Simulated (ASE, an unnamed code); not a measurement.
Si (diamond structure), cell Si64, with the crystal as the starting point [in the run: it stayed crystalline; mean temperature 298 K (target 300 K); density 2.24 g/cm³, volume +4 % from the start crystal's], 300 K. 24 frames were taken from MD with the unnamed code with PBE and computed both with PBE and with the machine-learned potential CHGNet 0.3.0 (ASE).

```
Property                                           Value
-----------------  -------------------------------------
plane-wave cutoff                                 420 eV
k-points                                          Γ only
Fermi-Dirac width                               0.026 eV
spin               not polarised; no spin-orbit coupling
```

The cell was prepared with CHGNet: settle: 1200 steps of 2.0 fs, 300 K, Langevin with a Berendsen-type barostat every 10 steps; hold: 300 steps, 300 K, NVT (Langevin) at the mean cell. DFT then ran 330 Langevin steps, with the cell rescaled towards the target pressure between stages. A crystal that survives a few picoseconds in a small periodic cell needn't be the stable phase at this temperature. On the run's last frame a denser k-mesh moved the forces by 0.024 eV/Å rms, the static pressure by -0.70 GPa and the free energy by -102 meV/atom, which is about how far such values are converged. Warnings of the run: stress scf threshold loose, symmetry auto disabled.

Q: Estimate the errors of the potential against DFT for these frames.

A: 
- rms force component in DFT: 0.57 eV/Å
- rms force difference, CHGNet less DFT: 0.298 eV/Å
- relative force difference: 53 %
- slope of CHGNet against DFT forces: 0.49
- rms difference of relative energies: 1.1 meV/atom
- spread of DFT energies over the frames: 2.1 meV/atom
- static pressure, CHGNet less DFT: +0.37 GPa
Forces are off by 53 % of their rms size; a slope under 1 means that the potential is too soft. The potential was trained on another code's PBE and PBE+U relaxation paths of database crystals (MPtrj), so part of the difference is that of settings: a denser k-mesh moves the DFT forces of one frame by 0.024 eV/Å rms and its pressure by -0.70 GPa.
